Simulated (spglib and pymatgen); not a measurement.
## TlAgTe2 in I-4m2

Space group I-4m2 (No. 119); a = 3.5692 Å, b = 3.5692 Å, c = 19.0104 Å, α = 90.00°, β = 90.00°, γ = 90.00°

```tsv
atom	site	symmetry	x	y	z
Tl	2a	-4m2	0.0000	0.0000	0.0000
Ag	2c	-4m2	0.0000	0.5000	0.2500
Te	4e	2mm.	0.0000	0.0000	0.3653
```

### Question
How many optical modes are there at Γ, of which symmetry, and which show in IR and Raman spectra?

### Answer
Point group -42m, 4 atoms in the primitive cell, 12 modes. Γ = A1 + 3B2 + 4E. Acoustic: B2 + E. IR active: 2B2 + 3E. Raman active: A1 + 2B2 + 3E. Silent: none. (Labels as in phonopy's character tables, standard setting.)

The structure is the DFT-relaxed one (GGA, GGA+U or r2SCAN) of Materials Project entry mp-10006. Analysis: spglib and pymatgen, 0.01 Å.
